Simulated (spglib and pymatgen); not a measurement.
Consider the following.

```
Y6Zn23
1.0
    0.00000     6.28655     6.28655
    6.28655     0.00000     6.28655
    6.28655     6.28655     0.00000
Y Zn
6 23
Direct
  0.70829   0.70829   0.29171
  0.29171   0.29171   0.70829
  0.29171   0.70829   0.70829
  0.70829   0.29171   0.29171
  0.70829   0.29171   0.70829
  0.29171   0.70829   0.29171
  0.00000   0.00000   0.00000
  0.00000   0.00000   0.50000
  0.50000   0.50000   0.00000
  0.50000   0.00000   0.00000
  0.00000   0.50000   0.50000
  0.00000   0.50000   0.00000
  0.50000   0.00000   0.50000
  0.87643   0.87643   0.37071
  0.12357   0.12357   0.62929
  0.12357   0.62929   0.12357
  0.87643   0.37071   0.87643
  0.87643   0.87643   0.87643
  0.12357   0.12357   0.12357
  0.62929   0.12357   0.12357
  0.37071   0.87643   0.87643
  0.67247   0.67247   0.98259
  0.32753   0.32753   0.01741
  0.32753   0.01741   0.32753
  0.67247   0.98259   0.67247
  0.67247   0.67247   0.67247
  0.32753   0.32753   0.32753
  0.01741   0.32753   0.32753
  0.98259   0.67247   0.67247
```

Q: Determine the space group and list the independent atoms.

A: Cubic, point group m-3m, Pearson symbol cF116; the primitive cell holds 29 atoms. Sites, in one of the equivalent choices of origin:

Space group Fm-3m (No. 225); a = b = c = 12.573 Å, α = β = γ = 90.00°

```json
[
 {"atom": "Y", "site": "24e", "symmetry": "4m.m", "x": "0.0000", "y": "0.0000", "z": "0.2917"},
 {"atom": "Zn", "site": "4a", "symmetry": "m-3m", "x": "0.0000", "y": "0.0000", "z": "0.0000"},
 {"atom": "Zn", "site": "24d", "symmetry": "m.mm", "x": "0.0000", "y": "0.2500", "z": "0.2500"},
 {"atom": "Zn", "site": "32f", "symmetry": ".3m", "x": "0.1236", "y": "0.1236", "z": "0.1236"},
 {"atom": "Zn", "site": "32f", "symmetry": ".3m", "x": "0.3275", "y": "0.3275", "z": "0.3275"}
]
```

The structure is the DFT-relaxed one (GGA, GGA+U or r2SCAN) of Materials Project entry mp-1192854. By spglib and pymatgen, symprec 0.01 Å.
